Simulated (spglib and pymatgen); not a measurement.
The cell below is in an arbitrary setting: basis, origin, orientation and order of atoms are not standard.

```yaml
crystal:
  lattice:
    - [8.41499, -3.33165, 3.58757]
    - [-2.86080, 8.76111, -7.48871]
    - [2.16472, 11.89363, -5.74376]
  atoms:
    - { symbol: Eu, position: [0.00657, 0.23543, 0.76277] }
    - { symbol: Eu, position: [0.82271, 0.37759, 0.22543] }
    - { symbol: Eu, position: [0.50657, 0.95663, 0.04157] }
    - { symbol: Eu, position: [0.32271, 0.65639, 0.94663] }
    - { symbol: Ge, position: [0.26781, 0.08059, 0.99615] }
    - { symbol: Ge, position: [0.06147, 0.82199, 0.70249] }
    - { symbol: Ge, position: [0.56147, 0.53243, 0.99205] }
    - { symbol: Ge, position: [0.76781, 0.79103, 0.28571] }
    - { symbol: Ni, position: [0.20151, 0.80292, 0.61128] }
    - { symbol: Ni, position: [0.12777, 0.00200, 0.18502] }
    - { symbol: Ni, position: [0.62777, 0.81010, 0.37692] }
    - { symbol: Ni, position: [0.70151, 0.61102, 0.80318] }
```

What is the symmetry of this crystal? Give space group, standard cell and sites.

Monoclinic, point group 2/m, Pearson symbol mP12; the primitive cell holds 12 atoms. Sites, in one of the equivalent choices of origin:

Space group P2₁/c (No. 14); a = 6.1183 Å, b = 6.1736 Å, c = 7.5279 Å, α = γ = 90.00°, β = 120.62°

```csv
atom,site,symmetry,x,y,z
Eu,4e,1,0.3024,0.1394,0.1057
Ni,4e,1,0.1136,0.5959,0.1733
Ge,4e,1,0.7761,0.3552,0.0770
```

Structure: Materials Project mp-5887, relaxed with DFT. Analysis: spglib and pymatgen, 0.01 Å.
